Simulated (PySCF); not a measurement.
Computed shifts of a molecule C2H5FO2Si, PySCF with PBE/pcSseg-1, GIAO, gas phase, atoms alike by connectivity averaged where their shifts nearly agree, in ppm (number of nuclei): ²⁹Si: -9.2 (1). ¹⁹F: -216.2 (1). ¹³C: 177.8 (1), 24.5 (1). ¹H: 5.83 (2), 2.38 (3). References: ²⁹Si against TMS (σ = 335.4 ppm); ¹⁹F against CFCl3 (σ = 133.6 ppm); ¹⁷O against H2O (σ = 334.3 ppm); ¹³C against TMS (σ = 182.0 ppm); ¹H against TMS (σ = 31.49 ppm), references at their B3LYP-D3(BJ)/def2-TZVP geometries, non-relativistic. Coordinates come from a B3LYP-D3(BJ)/def2-SVP optimisation. One conformer was computed; it need not be the lowest.

Q: Pick the molecule that these values belong to.
(A) CC(=O)O[SiH2]F
(B) O=C[C@@H](F)[SiH2]O
(C) C[Si]1(F)OCO1
(D) O=CC[Si@H](O)F

A: A, CC(=O)O[SiH2]F
